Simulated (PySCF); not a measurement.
Gas-phase reaction: 2 SbF3 → 2 Sb + 3 F2

Energies from PySCF (xtb for GFN2), thermal terms from the rigid-rotor harmonic-oscillator model, ideal gas at 1 bar. † marks an energy on the PBE0/def2-TZVP geometry and frequencies; other levels use their own. MP2 and CCSD(T) freeze the core. Open shells (unrestricted): Sb (multiplicity 4); the rest are closed-shell singlets. GFN2 has no spin-polarisation term. Sb: scalar-relativistic def2 core potential, no spin-orbit coupling. MP2 isn't extrapolated to the basis-set limit; its ΔH°(298 K) is 2000.0 kJ in def2-SVP and 2186.8 kJ in def2-TZVPP. CCSD(T) isn't extrapolated to the basis-set limit; its ΔH°(298 K) is 1892.9 kJ in def2-SVP and 2107.7 kJ in def2-TZVPP. The harmonic model lacks anharmonicity and excited electronic states, which grow with temperature; levels with a mode under 35 cm⁻¹ are left out.

| level | ΔE electronic, kJ | ΔH°(298 K), kJ | ΔS°(298 K), J/K | ΔG°(800 K), kJ |
|---|---|---|---|---|
| BLYP/def2-TZVP† | 2159 | 2156 | 361 | 1870 |
| CCSD(T)/def2-TZVPP† | 2111 | 2108 | 361 | 1822 |
| GFN2-xTB | 2102 | 2099 | 334 | 1836 |
| HF/def2-TZVP† | 1999 | 1996 | 361 | 1710 |
| M06-2X/def2-TZVP† | 2155 | 2152 | 361 | 1866 |
| MP2/def2-SVP† | 2003 | 2000 | 361 | 1714 |
| PBE/def2-TZVP† | 2149 | 2146 | 361 | 1860 |
| LDA/def2-TZVP† | 2328 | 2325 | 361 | 2039 |
| ωB97M-V/def2-TZVP† | 2191 | 2188 | 361 | 1902 |
| ωB97X-V/def2-TZVP† | 2245 | 2242 | 361 | 1956 |
ΔH° is lowest at HF/def2-TZVP† and highest at LDA/def2-TZVP†. No reference value is set beside these.
